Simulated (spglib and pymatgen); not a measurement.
Space group P2₁/c (No. 14); a = 5.3464 Å, b = 5.6112 Å, c = 9.3246 Å, α = 90.00°, β = 124.48°, γ = 90.00°

```json
[
 {"atom": "Sm", "site": "4e", "symmetry": "1", "x": "0.2668", "y": "0.0654", "z": "0.2518"},
 {"atom": "Co", "site": "2b", "symmetry": "-1", "x": "0.5000", "y": "0.5000", "z": "0.5000"},
 {"atom": "Ni", "site": "2c", "symmetry": "-1", "x": "0.0000", "y": "0.0000", "z": "0.5000"},
 {"atom": "O", "site": "4e", "symmetry": "1", "x": "0.1577", "y": "0.4734", "z": "0.2510"},
 {"atom": "O", "site": "4e", "symmetry": "1", "x": "0.2615", "y": "0.8074", "z": "0.0465"},
 {"atom": "O", "site": "4e", "symmetry": "1", "x": "0.3501", "y": "0.2975", "z": "0.0499"}
]
```

Task: List all atoms of the conventional cell.

Result: 20 atoms, in fractional coordinates:

| atom | x | y | z |
|---|---|---|---|
| Sm | 0.2668 | 0.0654 | 0.2518 |
| Sm | 0.2668 | 0.4346 | 0.7518 |
| Sm | 0.7332 | 0.5654 | 0.2482 |
| Sm | 0.7332 | 0.9346 | 0.7482 |
| Co | 0.5000 | 0.0000 | 0.0000 |
| Co | 0.5000 | 0.5000 | 0.5000 |
| Ni | 0.0000 | 0.0000 | 0.5000 |
| Ni | 0.0000 | 0.5000 | 0.0000 |
| O | 0.1577 | 0.0266 | 0.7510 |
| O | 0.1577 | 0.4734 | 0.2510 |
| O | 0.8423 | 0.5266 | 0.7490 |
| O | 0.8423 | 0.9734 | 0.2490 |
| O | 0.2615 | 0.6926 | 0.5465 |
| O | 0.2615 | 0.8074 | 0.0465 |
| O | 0.7385 | 0.1926 | 0.9535 |
| O | 0.7385 | 0.3074 | 0.4535 |
| O | 0.3501 | 0.2025 | 0.5499 |
| O | 0.3501 | 0.2975 | 0.0499 |
| O | 0.6499 | 0.7025 | 0.9501 |
| O | 0.6499 | 0.7975 | 0.4501 |

Structure: Materials Project mp-1219319, relaxed with DFT. (spglib and pymatgen; tolerance 0.01 Å.)
